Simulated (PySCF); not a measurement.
Gas-phase reaction: BCl + 2 HCl → BH2Cl + Cl2

Energies from PySCF, thermal terms from the rigid-rotor harmonic-oscillator model, ideal gas at 1 bar. † marks an energy on the PBE0/def2-TZVP geometry and frequencies; other levels use their own. MP2 and CCSD(T) freeze the core. 6-31G* has spherical d functions here. All species are closed-shell singlets. BH2Cl: computed as isolated molecules; such fragments, hydroxides, amides, oligomers or adducts are transient or little studied in the gas. MP2 isn't extrapolated to the basis-set limit. CCSD(T) isn't extrapolated to the basis-set limit.

```tsv
level	ΔH°(298 K), kJ
BLYP/def2-TZVP†	-93
CCSD(T)/def2-SVP†	?
HF/6-31G*	-82
MP2/def2-SVP†	?
PBE/def2-SVP	-102
PBE0/def2-SVP†	?
```

Problem. What belongs in the gaps?

Solution. 
- CCSD(T)/def2-SVP†, ΔH°(298 K), kJ: -46
- MP2/def2-SVP†, ΔH°(298 K), kJ: -63
- PBE0/def2-SVP†, ΔH°(298 K), kJ: -95
